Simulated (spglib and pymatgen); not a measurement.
TmTaO$_{4}$ structure problem

This cell was written in a non-standard basis with a shifted origin.

```cif
data_O8Ta2Tm2
_chemical_formula_sum 'O8 Ta2 Tm2'
_space_group_name_H-M_alt 'P 1'
_space_group_IT_number 1
_cell_length_a 5.06013
_cell_length_b 7.39528
_cell_length_c 8.74586
_cell_angle_alpha 36.736
_cell_angle_beta 59.069
_cell_angle_gamma 46.824
loop_
_space_group_symop_operation_xyz
  'x, y, z'
loop_
_atom_site_label
_atom_site_type_symbol
_atom_site_fract_x
_atom_site_fract_y
_atom_site_fract_z
_atom_site_occupancy
O1 O 0.20997 0.06382 0.81793 1
O2 O 0.55617 0.40886 0.63025 1
O3 O 0.05261 0.72118 0.31793 1
O4 O 0.71353 0.75150 0.13025 1
O5 O 0.18128 0.16668 0.23087 1
O6 O 0.58486 0.30600 0.21731 1
O7 O 0.71062 0.68024 0.71731 1
O8 O 0.05552 0.79244 0.73087 1
Ta1 Ta 0.08186 0.78755 0.47409 1
Ta2 Ta 0.68428 0.68513 0.97409 1
Tm1 Tm 0.11677 0.25264 0.47409 1
Tm2 Tm 0.64937 0.22004 0.97409 1
```

**Question.** What is the symmetry of this crystal? Give space group, standard cell and sites.

**Answer.** Monoclinic, point group 2/m, Pearson symbol mP12; the primitive cell holds 12 atoms. Sites, in one of the equivalent choices of origin:

Space group P2/c (No. 13); a = 5.0601 Å, b = 5.3931 Å, c = 5.2454 Å, α = 90.00°, β = 96.18°, γ = 90.00°

| atom | site | symmetry | x | y | z |
|---|---|---|---|---|---|
| Tm | 2e | 2 | 0.0000 | 0.2337 | 0.7500 |
| Ta | 2f | 2 | 0.5000 | 0.3012 | 0.2500 |
| O | 4g | 1 | 0.7353 | 0.4371 | 0.0068 |
| O | 4g | 1 | 0.2482 | 0.0787 | 0.0938 |

Coordinates from mp-12933 of the Materials Project (computed, not measured). Analysis: spglib and pymatgen, 0.01 Å.
